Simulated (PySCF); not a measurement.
Gas-phase reaction: GeO + 2 F2O ⇌ GeF4 + 3 O

Method: PySCF energies (xtb for GFN2) plus ideal-gas RRHO corrections (1 bar). † marks an energy on the PBE0/def2-TZVP geometry and frequencies; other levels use their own. CCSD(T) freezes the core. Open shells (unrestricted): O (multiplicity 3, electronic degeneracy 9); the rest are closed-shell singlets. GFN2 has no spin-polarisation term. Spin-orbit splitting is ignored; it lowers the true energy and changes the entropy of O. Ge: all electrons, no relativistic terms. CCSD(T) isn't extrapolated to the basis-set limit; its ΔH°(298 K) is -583.6 kJ in def2-SVP and -543.3 kJ in def2-TZVPP. The harmonic model lacks anharmonicity and excited electronic states, which grow with temperature; levels with a mode under 35 cm⁻¹ are left out. Warning, large T1 diagnostic: GeO (CCSD(T)/def2-TZVPP†).

ΔH° and ΔS° at 298 K: BLYP/def2-TZVP† -256 kJ, 73 J/K; CCSD(T)/def2-TZVPP† -543 kJ, 73 J/K; GFN2-xTB 968 kJ, 90 J/K; HF/def2-TZVP† -1338 kJ, 73 J/K.

Question: With the heat capacities included, give log10 K (1 bar) at 500, 600, 1400, 1600, 2000 K from BLYP/def2-TZVP†, CCSD(T)/def2-TZVPP†, GFN2-xTB, HF/def2-TZVP†.

Answer: 
```csv
T (K),BLYP/def2-TZVP†,CCSD(T)/def2-TZVPP†,GFN2-xTB,HF/def2-TZVP†
500,30.8,60.7,-96.2,143.7
600,26.4,51.4,-79.2,120.6
1400,14.4,25.1,-30.3,54.7
1600,13.3,22.7,-25.6,48.6
2000,11.9,19.4,-19.1,40.1
```
